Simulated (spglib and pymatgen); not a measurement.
Simulated powder pattern, Cu Kα1, λ = 1.54056 Å (kinematic, ideal powder, no thermal factors, no anomalous dispersion; the 14 strongest lines at most, above 1 %, up to 2θ = 90°):

```
2θ (°)  I/Imax (%)
------  ----------
25.74           13
28.64           41
28.74          100
33.72           45
33.97           32
34.03           68
42.62           13
53.90           19
53.95           17
58.87           14
62.02           17
63.99           15
66.58           13
86.88           13
```

Problem. To which candidate does the pattern belong?
(A) CaZn(SiO3)2, C2/c (No. 15), a = 9.9643 Å, b = 9.0983 Å, c = 5.3247 Å, α = γ = 90.00°, β = 106.32°
(B) Ca3MnZnO6, R-3c, hexagonal axes (No. 167), a = b = 9.2979 Å, c = 10.7874 Å, α = β = 90.00°, γ = 120.00°
(C) CaMgGeO4, Pnma (No. 62), a = 11.3766 Å, b = 6.4566 Å, c = 5.0514 Å, α = β = γ = 90.00°
(D) CaZn(GeO3)2, C2/c (No. 15), a = 10.3180 Å, b = 9.1114 Å, c = 5.5130 Å, α = γ = 90.00°, β = 105.51°

Solution. D, CaZn(GeO3)2, C2/c (No. 15), a = 10.3180 Å, b = 9.1114 Å, c = 5.5130 Å, α = γ = 90.00°, β = 105.51°

Other candidates: Ca3MnZnO6, DFT-relaxed, Materials Project mp-19224; CaZn(SiO3)2, DFT-relaxed, Materials Project mp-6693; CaMgGeO4, DFT-relaxed, Materials Project mp-558362.

Structure: Materials Project mp-12326, relaxed with DFT. By spglib and pymatgen, symprec 0.01 Å.
